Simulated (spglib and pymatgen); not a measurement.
Simulated powder pattern, Co Kα, λ = 1.79026 Å (kinematic, ideal powder, no thermal factors, no anomalous dispersion; the 14 strongest lines at most, above 1 %, up to 2θ = 90°):

| 2θ (°) | I/Imax (%) |
|---|---|
| 13.92 | 75 |
| 27.82 | 46 |
| 28.05 | 18 |
| 29.95 | 100 |
| 32.28 | 58 |
| 34.41 | 21 |
| 37.96 | 19 |
| 38.45 | 8.8 |
| 40.29 | 12 |
| 46.50 | 12 |
| 53.22 | 14 |
| 57.09 | 8.9 |
| 57.29 | 14 |
| 60.78 | 10 |

Question: To which candidate does the pattern belong?
A. CaPH4O6, C2/c (No. 15), a = 6.5110 Å, b = 15.0432 Å, c = 5.8214 Å, α = γ = 90.00°, β = 115.58°
B. Na2PH3O5, P-1 (No. 2), a = 5.6849 Å, b = 5.7677 Å, c = 8.0524 Å, α = 104.27°, β = 108.56°, γ = 101.69°
C. CaP2H4O4, C2/c (No. 15), a = 15.0949 Å, b = 5.6884 Å, c = 6.5788 Å, α = γ = 90.00°, β = 101.82°
D. CaP2H4O8, P-1 (No. 2), a = 5.5798 Å, b = 7.8104 Å, c = 8.3814 Å, α = 111.20°, β = 108.54°, γ = 93.67°

Answer: C, CaP2H4O4, C2/c (No. 15), a = 15.0949 Å, b = 5.6884 Å, c = 6.5788 Å, α = γ = 90.00°, β = 101.82°

Other candidates: CaPH4O6, DFT-relaxed, Materials Project mp-632758; CaP2H4O8, DFT-relaxed, Materials Project mp-24361; Na2PH3O5, DFT-relaxed, Materials Project mp-644245.

Structure: Materials Project mp-24130, relaxed with DFT. By spglib and pymatgen, symprec 0.01 Å.
